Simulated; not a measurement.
Worked example: self-consistent single point of PbO₂ (Cmm2, 6 atoms in the cell) in the unnamed code.

Computed with PBE (plane waves, PAW; the unnamed code).

The change in words: lattice scaled by 0.98; kpoints.mp_grid.grid: 7 7 10 → 13 13 19; scf.occupations.width: 0.0073 Ry → 0.0037 Ry. Reference geometry:
```yaml
crystal:
  lattice:
    - [4.97488, 0.00000, 0.00000]
    - [0.00000, 4.97488, 0.00000]
    - [0.00000, 0.00000, 3.40017]
  atoms:
    - { symbol: Pb, position: [0.00000, 0.00000, 0.01470] }
    - { symbol: Pb, position: [0.50000, 0.50000, 0.50000] }
    - { symbol: O, position: [0.30700, 0.30700, 0.00000] }
    - { symbol: O, position: [0.80700, 0.19300, 0.50000] }
    - { symbol: O, position: [0.19300, 0.80700, 0.50000] }
    - { symbol: O, position: [0.69300, 0.69300, 0.00000] }
```

Reference input (self-consistent single point, DFT, PBE, plane waves, default PAW files): basis.ecutwfc = 30.9 Ry; kpoints.mp_grid.grid = 7 7 10; hamiltonian.xc = pbe; hamiltonian.pseudopotentials = {kind: paw} (the program's default PAW files); scf.occupations.method = fermi_dirac; scf.occupations.width = 0.0073 Ry. This run's input differs from it in these lines:

Input for the unnamed code:
```diff
@@ -2,5 +2,5 @@
   lattice:
-    - [4.97488000, 0.00000000, 0.00000000]
-    - [0.00000000, 4.97488000, 0.00000000]
-    - [0.00000000, 0.00000000, 3.40017000]
+    - [4.87538200, 0.00000000, 0.00000000]
+    - [0.00000000, 4.87538200, 0.00000000]
+    - [0.00000000, 0.00000000, 3.33216700]
   atoms:
@@ -16,3 +16,3 @@
   mp_grid:
-    grid: [7, 7, 10]
+    grid: [13, 13, 19]
 hamiltonian:
@@ -24,3 +24,3 @@
     method: fermi_dirac
-    width: 0.0073 Ry
+    width: 0.0037 Ry
 output:
```

Log, with long lists cut:

```
SCF iter   1: F=—  HF=-26076.951430 eV  |F-HF|=—  |Δ(HF+E_count)|=         —  Δρ=2.84e-3  dr2=4.16e-3  ethr=1.77e-3  ⟨swp⟩=7.0  Hψ=77617  notcnv=0  defer=42
all-band conjugate gradients solve this SCF's bands
preconditioner: auto → Resta (q_TF=auto, 2.544 Å⁻¹)
SCF iter   2: F=—  HF=-26076.950860 eV  |F-HF|=—  |Δ(HF+E_count)|=   5.70e-4  Δρ=1.38e-3  dr2=7.53e-4  ethr=8.01e-6  ⟨swp⟩=2.6  Hψ=32890  notcnv=0  defer=492
   [... lines left out ...]
SCF iter   4: F=—  HF=-26076.951194 eV  |F-HF|=—  |Δ(HF+E_count)|=   1.00e-4  Δρ=1.11e-4  dr2=8.42e-6  ethr=4.60e-7  ⟨swp⟩=2.4  Hψ=24911  notcnv=0  defer=492
SCF iter   5: F=—  HF=-26076.951097 eV  |F-HF|=—  |Δ(HF+E_count)|=   9.68e-5  Δρ=2.48e-5  dr2=4.80e-7  ethr=1.62e-8  ⟨swp⟩=2.7  Hψ=29019  notcnv=0  defer=492
SCF iter   6: F=—  HF=-26076.951098 eV  |F-HF|=—  |Δ(HF+E_count)|=   4.41e-7  Δρ=2.34e-5  dr2=4.01e-7  ethr=1.92e-10  ⟨swp⟩=12.1  Hψ=90686  notcnv=0
SCF iter   7: F=-26076.951098 eV  HF=-26076.951098 eV  |F-HF|=1.60e-8  |Δ(HF+E_count)|=   5.97e-8  Δρ=7.12e-6  dr2=3.97e-8  ethr=1.92e-10  ⟨swp⟩=5.0  Hψ=72277  notcnv=0
SCF 1 converged in 7 iterations: F = -26076.951098 eV  dr2 = 3.97e-8
Free energy (F): -26076.951098 eV
Internal energy: -26076.948739 eV  (E = F + TS)
E sigma→0 (E₀):  -26076.949918 eV
Entropy (-TS):   -0.002358 eV (-0.393 meV/atom)
Fermi energy:    9.030249 eV
--- Forces (eV/Å), atoms counted from 1 ---
  atom   1  Pb    -0.00000000     0.00000000    -0.96454847
  atom   2  Pb     0.00000000    -0.00000000     0.00568606
  atom   3  O     -0.12128152    -0.12128152    -0.01133689
  atom   4  O     -0.15364071     0.15364071     0.49076767
  atom   5  O      0.15364071    -0.15364071     0.49076767
  atom   6  O      0.12128152     0.12128152    -0.01133689
--- Stress (GPa, compression-positive) ---
       16.959981      -0.168098      -0.000000
       -0.168098      16.959981      -0.000000
       -0.000000      -0.000000      21.834688
  P = ⅓ Tr σ = 18.5849 GPa (185.849 kbar)
  The stress holds the Pulay correction. Without it, at fixed plane waves, as pw.x and ABINIT print it: P = 17.9971 GPa
```

The run converged in 7 iterations. Against the reference run the free energy goes up by 66.2 meV/atom, the pressure goes from 7.50 to 18.58 GPa and the largest force goes from 0.764 to 0.965 eV/Å.

The starting cell has typed, rounded lattice constants, without a prior relaxation at this level. Its lattice was rescaled by up to half a per cent. One atom was moved a little off its site on purpose. For this run, on top of that: lattice scaled by 0.98. With a pressure of about 19 GPa the cell is away from its equilibrium volume at this level. The unnamed code's pressure includes its estimate of the finite-basis (Pulay) stress. Without the estimate this run gives 18.00 GPa. The run gives no clean gap (levels at the Fermi energy touch, overlap or are partly filled at this smearing), which alone does not show that the compound is a metal.

Cost on one core of a shared machine: roughly 2 min.
